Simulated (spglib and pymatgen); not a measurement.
This cell was written in a non-standard basis with a shifted origin.

```
CELL_PARAMETERS angstrom
      2.05681     0.00000    14.89222
      4.33761     0.00000   -14.89222
      6.39442     7.97734     0.00000
ATOMIC_POSITIONS crystal
  Nb 0.34656 0.44490 0.32730
  Nb 0.81529 0.91382 0.65214
  Nb 0.89137 0.48990 0.57606
  Nb 0.09803 0.69642 0.07606
  Nb 0.02195 0.12034 0.15214
  Nb 0.14036 0.23894 0.82730
  Nb 0.77296 0.37130 0.90090
  Nb 0.56676 0.16534 0.40090
  Si 0.58127 0.67935 0.48958
  Si 0.33205 0.93089 0.23862
  Si 0.33223 0.93031 0.73862
  Si 0.58109 0.67993 0.98958
  Te 0.05088 0.02267 0.38225
  Te 0.63162 0.35669 0.13008
  Te 0.32614 0.55127 0.88225
  Te 0.03350 0.50559 0.34649
  Te 0.24974 0.72159 0.63008
  Te 0.07779 0.80256 0.63084
  Te 0.87982 0.10465 0.38171
  Te 0.80205 0.27420 0.13084
  Te 0.41504 0.13987 0.84649
  Te 0.49828 0.47037 0.88171
  Te 0.11127 0.33604 0.59736
  Te 0.66358 0.88865 0.09812
  Te 0.83553 0.80768 0.09736
  Te 0.58718 0.05897 0.84595
  Te 0.86244 0.58757 0.34595
  Te 0.28170 0.25355 0.59812
```

Determine the space group and list the independent atoms.

Monoclinic, point group 2/m, Pearson symbol mP28; the primitive cell holds 28 atoms. Sites, in one of the equivalent choices of origin:

Space group P2₁/c (No. 14); a = 6.3944 Å, b = 7.9773 Å, c = 15.5111 Å, α = γ = 90.00°, β = 106.24°

```json
[
 {"atom": "Nb", "site": "4e", "symmetry": "1", "x": "0.6469", "y": "0.4632", "z": "0.2499"},
 {"atom": "Nb", "site": "4e", "symmetry": "1", "x": "0.1467", "y": "0.2880", "z": "0.2499"},
 {"atom": "Si", "site": "4e", "symmetry": "1", "x": "0.2499", "y": "0.6255", "z": "0.2496"},
 {"atom": "Te", "site": "4e", "symmetry": "1", "x": "0.1124", "y": "0.0181", "z": "0.3767"},
 {"atom": "Te", "site": "4e", "symmetry": "1", "x": "0.3879", "y": "0.2333", "z": "0.1237"},
 {"atom": "Te", "site": "4e", "symmetry": "1", "x": "0.0592", "y": "0.5176", "z": "0.3764"},
 {"atom": "Te", "site": "4e", "symmetry": "1", "x": "0.5591", "y": "0.2340", "z": "0.3766"}
]
```

Coordinates from mp-29072 of the Materials Project (computed, not measured). By spglib and pymatgen, symprec 0.01 Å.
